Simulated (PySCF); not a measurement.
Gas-phase reaction: SF5 ⇌ SF3 + 2 F

Method: PySCF energies (xtb for GFN2) plus ideal-gas RRHO corrections (1 bar). The comparison is the NASA 1993 polynomial table, which mixes measured and estimated data. After a fit of one offset per element over all species, the range-separated, M06-2X, PBE0/def2-QZVP and CCSD(T)/def2-TZVPP enthalpies, where run, lie to one side of the table for SF5 (+45 kJ/mol), SF3 (+47 kJ/mol): a fault of the table's entry, another state or a shared error of the levels is possible; this was not checked at source. † marks an energy on the PBE0/def2-TZVP geometry and frequencies; other levels use their own. MP2 and CCSD(T) freeze the core. 6-31G* has spherical d functions here. Open shells (unrestricted): SF5 (multiplicity 2), SF3 (multiplicity 2), F (multiplicity 2). GFN2 has no spin-polarisation term. Spin-orbit splitting is ignored; it lowers the true energy and changes the entropy of F. B3LYP is the form with VWN-RPA correlation. MP2 isn't extrapolated to the basis-set limit. CCSD(T) isn't extrapolated to the basis-set limit. The table's entry may be an old estimate for SF5, SF3 (not checked at source). Warning, point group unlike the PBE0 one: SF3 (GFN2-xTB).

```csv
level,"ΔH°(298 K), kJ"
table,564.2
B3LYP/6-31G*,528.9
BLYP/def2-TZVP†,(withheld)
CCSD(T)/def2-SVP†,447.1
GFN2-xTB,783.8
M06-2X/def2-TZVP†,565.5
MP2/def2-TZVPP†,(withheld)
PBE/def2-SVP,(withheld)
PBE0/def2-QZVP†,(withheld)
PBE0/def2-SVP†,519.3
ωB97M-V/def2-TZVP†,567.2
```

Some entries are withheld; supply them.


- BLYP/def2-TZVP†, ΔH°(298 K), kJ: 531.7
- MP2/def2-TZVPP†, ΔH°(298 K), kJ: 610.0
- PBE/def2-SVP, ΔH°(298 K), kJ: 576.0
- PBE0/def2-QZVP†, ΔH°(298 K), kJ: 562.6
